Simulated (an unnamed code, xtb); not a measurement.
Process, species as SMILES: C=C([CH2-])CCC -> C[CH-]/C=C\CC
Geometries: B3LYP-D3(BJ)/def2-TZVP minima from the unnamed code, one conformer each, not searched for the lowest.

Wanted: isomerisation energy (electronic energy difference), in kcal/mol. Valence correlation only, unless marked. Spin-orbit coupling is left out. No relativistic terms. Anions need diffuse functions: aug- sets have them; def2-D sets add few; the other sets have none. Basis-set limits of correlation are two-point, X^-3; Hartree-Fock from the larger set. The bracket is a focal-point correction in the basis named.

```
level                                                                 program  isomerisation energy (kcal/mol)
-------------------------------------------------------------  --------------  -------------------------------
GFN2-xTB                                                                  xtb                       (withheld)
BLYP-D4/def2-TZVPD                                            unnamed + dftd4                       (withheld)
revPBE/def2-TZVPD                                                     unnamed                       (withheld)
r2SCAN-D4/def2-TZVPD                                          unnamed + dftd4                              1.0
B3LYP-D4/def2-TZVPD                                           unnamed + dftd4                              0.7
PBE0-D3(BJ)/def2-TZVP                                         unnamed + dftd3                              0.4
PBE0-D3(BJ)/def2-TZVPD                                        unnamed + dftd3                              0.6
r2SCANh-D4/def2-TZVPD                                         unnamed + dftd4                              1.3
LC-wPBE-D3(BJ)/def2-TZVPD                                     unnamed + dftd3                              2.4
LC-wPBE/def2-TZVPD                                                    unnamed                              2.1
wB97X-V/def2-TZVPD                                                    unnamed                       (withheld)
SCS-MP2/cc-pVDZ                                                       unnamed                             -0.9
CCSD/cc-pVTZ                                                          unnamed                              1.7
CCSD/cc-pwCVTZ                                                        unnamed                              1.6
RI-MP2/CBS(aug-cc-pVTZ,aug-cc-pVQZ)+[CCSD(T)-MP2]/aug-cc-pVTZ         unnamed                              2.5
```

Q: Some entries are withheld; supply them.

A: 
- GFN2-xTB, isomerisation energy (kcal/mol): -3.0
- BLYP-D4/def2-TZVPD, isomerisation energy (kcal/mol): -0.4
- revPBE/def2-TZVPD, isomerisation energy (kcal/mol): -1.4
- wB97X-V/def2-TZVPD, isomerisation energy (kcal/mol): 2.3
